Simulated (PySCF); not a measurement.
Gas-phase reaction: 2 C4H10 (isobutane) + 2 C2H2 (acetylene) = 3 C4H8 (cyclic)

Energies from PySCF, thermal terms from the rigid-rotor harmonic-oscillator model, ideal gas at 1 bar. 'Table' is the NASA 1993 thermochemical table (part measured, part estimated). † marks an energy on the PBE0/def2-TZVP geometry and frequencies; other levels use their own. 6-31G* has spherical d functions here. All species are closed-shell singlets. B3LYP is the form with VWN-RPA correlation. The table's entry may be an old estimate for C4H8 (cyclic) (not checked at source).

B3LYP/6-31G* gives ΔH°(298 K) = -161.8 kJ.

Question: What does PBE0/def2-SVP† give, and where does the table lie?

Answer: PBE0/def2-SVP†: -237.4 kJ. Table: -101.2 kJ.
